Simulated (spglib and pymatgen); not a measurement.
Film: HoAlRh, Pnma (No. 62), a = 6.8468 Å, b = 4.1277 Å, c = 7.9435 Å, α = β = γ = 90.00°.

Substrate: GaN, P6₃mc (No. 186), a = b = 3.1889 Å, c = 5.1924 Å, α = β = 90.00°, γ = 120.00°; face (100).

**Question.** How well do low-index faces of HoAlRh match GaN (100)? Give a small common cell within about 3 % in length and 1 % in angle.

**Answer.** This is not unique; one that fits is lattice matching after Zur and McGill, cells up to 250 Å², about 3 % in length and 1 % in angle, strain as put on the film; geometry alone, chemistry at the interface ignored.

```
film face  film meshes  substrate meshes  area (Å²)  side 1 (Å)  side 2 (Å)  angle (°)  strain 1 (%)  strain 2 (%)
---------  -----------  ----------------  ---------  ----------  ----------  ---------  ------------  ------------
(100)                6                12      198.7       12.76       15.58       90.0          +3.0          -2.0
(010)             none                 –          –           –           –          –             –             –
(001)                4                 7      115.9       10.86       10.89       78.6          +1.3          +1.5
(110)             none                 –          –           –           –          –             –             –
```

GaN: Structure: Materials Project mp-804, relaxed with DFT.

Coordinates from mp-1212088 of the Materials Project (computed, not measured). By spglib and pymatgen, symprec 0.01 Å.
